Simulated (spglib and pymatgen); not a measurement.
Space group P4₂/mnm (No. 136); a = b = 4.6305 Å, c = 8.8945 Å, α = β = γ = 90.00°

```tsv
atom	site	symmetry	x	y	z
V	4e	2.mm	0.0000	0.0000	0.3332
W	2a	m.mm	0.0000	0.0000	0.0000
O	4f	m.2m	0.2951	0.2951	0.0000
O	8j	..m	0.3004	0.3004	0.3397
```

In the conventional cell, repeated periodically, the O atom at (0.2951, 0.2951, 0.0000) of the first cell is removed; no atom relaxes.

What space group results, and how do the sites split?

Orthorhombic, point group mm2 (order 4, from 16), Pearson symbol oS34. (No energy is implied.) Sites in one of the equivalent settings:

Space group Amm2 (No. 38); a = 8.8945 Å, b = 6.5485 Å, c = 6.5485 Å, α = 90.00°, β = 90.00°, γ = 90.00°

| atom | site | symmetry | x | y | z |
|---|---|---|---|---|---|
| V | 4c | .m. | 0.1668 | 0.0000 | 0.5000 |
| V | 4c | .m. | 0.3332 | 0.0000 | 0.0000 |
| W | 2a | mm2 | 0.0000 | 0.0000 | 0.0000 |
| W | 2b | mm2 | 0.5000 | 0.0000 | 0.5000 |
| O | 2a | mm2 | 0.0000 | 0.0000 | 0.7049 |
| O | 4e | m.. | 0.5000 | 0.2951 | 0.5000 |
| O | 4c | .m. | 0.3397 | 0.0000 | 0.6996 |
| O | 4c | .m. | 0.3397 | 0.0000 | 0.3004 |
| O | 8f | 1 | 0.1603 | 0.1996 | 0.0000 |

Coordinates from mp-20312 of the Materials Project (computed, not measured). Analysis: spglib and pymatgen, 0.01 Å.
